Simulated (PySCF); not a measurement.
Gas-phase reaction: SnH2F2 + HF → SnF3 + 3 H

Method: PySCF energies plus ideal-gas RRHO corrections (1 bar). † marks an energy on the PBE0/def2-TZVP geometry and frequencies. MP2 freezes the core. Open shells (unrestricted): SnF3 (multiplicity 2), H (multiplicity 2); the rest are closed-shell singlets. Sn: scalar-relativistic def2 core potential, no spin-orbit coupling. SnH2F2, SnF3: computed as isolated molecules; such fragments, hydroxides, amides, oligomers or adducts are transient or little studied in the gas. MP2 isn't extrapolated to the basis-set limit.

LDA/def2-TZVP† gives ΔH°(298 K) = 734 kJ.

### Question
What do ωB97M-V/def2-TZVP†, PBE0/def2-SVP†, MP2/def2-TZVPP† give?

### Answer
ωB97M-V/def2-TZVP†: 690 kJ; PBE0/def2-SVP†: 664 kJ; MP2/def2-TZVPP†: 675 kJ. For scale, ΔH°(298 K) is 734 kJ at this level, 690 kJ at ωB97M-V/def2-TZVP†, and runs from 529 to 734 kJ over the 17 levels computed.
